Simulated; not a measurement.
System: bromo(trihydroxy)silane, sum formula H3SiO3Br, net charge 0, singlet state. 
Structure (B3LYP-D3(BJ)/def2-TZVP minimum search):
```
Si
O 1 1.6237
H 2 0.9607 1 118.73
O 1 1.6237 2 109.65 3 66.22
H 4 0.9607 1 118.73 2 -173.34
O 1 1.6237 2 109.65 3 -173.34
H 6 0.9607 1 118.73 2 66.22
Br 1 2.2457 2 109.29 3 -53.56
```

Basis-set convergence of Hartree-Fock and CCSD(T) correlation energies (hartree) with the program. Cores are frozen in the correlated levels unless marked. No spin-orbit coupling. The frozen core is the preceding noble-gas configuration, with the filled d and f shells of earlier blocks. Non-relativistic.

```tsv
basis	functions	E(HF)	E(corr, CCSD(T))	rough core time
def2-SVP	107	-3087.30228	-0.80872	under 20 s
def2-TZVPP	225	?	?	4 min
```

**Question.** What belongs in the gaps?

**Answer.** 
- def2-TZVPP, E(HF): -3088.03258
- def2-TZVPP, E(corr, CCSD(T)): -1.05132
